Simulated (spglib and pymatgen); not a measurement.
# PrHgPd: a form to analyse

```
CELL_PARAMETERS angstrom
      7.81220     0.00000     0.00000
     -3.90610     6.76556     0.00000
      0.00000     0.00000     3.95917
ATOMIC_POSITIONS crystal
  Pr 0.39867 0.39867 0.50000
  Pr 0.00000 0.60133 0.50000
  Pr 0.60133 0.00000 0.50000
  Hg 0.73645 0.73645 0.00000
  Hg 0.00000 0.26355 0.00000
  Hg 0.26355 0.00000 0.00000
  Pd 0.66667 0.33333 0.00000
  Pd 0.33333 0.66667 0.00000
  Pd 0.00000 0.00000 0.50000
```

Problem. Compute the reciprocal basis b1, b2, b3 (a_i·b_j = 2π δ_ij).

Solution. rows in 1/Å:
```
0.8043  0.4644  0.0000
0.0000  0.9287  0.0000
0.0000  0.0000  1.5870
```

Zone volume 1.185 Å⁻³.

Problem. Reduce the Γ-centred 12×12×12 Monkhorst–Pack mesh by symmetry and time reversal: how many points are left?

Solution. 133 of 1728.

Problem. Which high-symmetry points and path would a band plot use?

Solution. This is not unique; one that fits is the path of Hinuma et al. (seekpath, lattice type hP2): Γ–M, M–K, K–Γ, Γ–A, A–L, L–H, H–A, L–M, H–K.

| point | k1 | k2 | k3 |
|---|---|---|---|
| Γ | 0.0000 | 0.0000 | 0.0000 |
| M | 0.5000 | 0.0000 | 0.0000 |
| K | 0.3333 | 0.3333 | 0.0000 |
| A | 0.0000 | 0.0000 | 0.5000 |
| L | 0.5000 | 0.0000 | 0.5000 |
| H | 0.3333 | 0.3333 | 0.5000 |

The structure is the DFT-relaxed one (GGA, GGA+U or r2SCAN) of Materials Project entry mp-1078674. (spglib and pymatgen; tolerance 0.01 Å.)
